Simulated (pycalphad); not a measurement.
Effect of Mn content in Al-Mn

Source of the numbers: pycalphad with the COST 507 light-alloy database (1999); pressure 1 atm. The database dates from 1999; later assessments differ in places, in temperatures and in the compounds included. Phase fractions are per mole of atoms.

```json
[
 {"alloy": "Al-14.7Mn (at.%)", "liquidus (°C)": "944", "first solid": "AL11MN4", "solidus (°C)": "705", "phases at 327 °C": "AL6MN 0.93, AL4MN 0.07"},
 {"alloy": "Al-19.6Mn (at.%)", "liquidus (°C)": "985", "first solid": "AL11MN4", "solidus (°C)": "705", "phases at 327 °C": "AL4MN 0.93, AL6MN 0.07"},
 {"alloy": "Al-39.2Mn (at.%)", "liquidus (°C)": "1144", "first solid": "AL8MN5_D810", "solidus (°C)": "1062", "phases at 327 °C": "AL8MN5_D810 0.86, AL11MN4 0.14"}
]
```

Database names, with the compositions (at.%) that they take in these runs: AL11MN4: Al 73 Mn 27; AL4MN: Al 80 Mn 20; AL6MN: Al 86 Mn 14; AL8MN5_D810: Al 55-61 Mn 39-45.
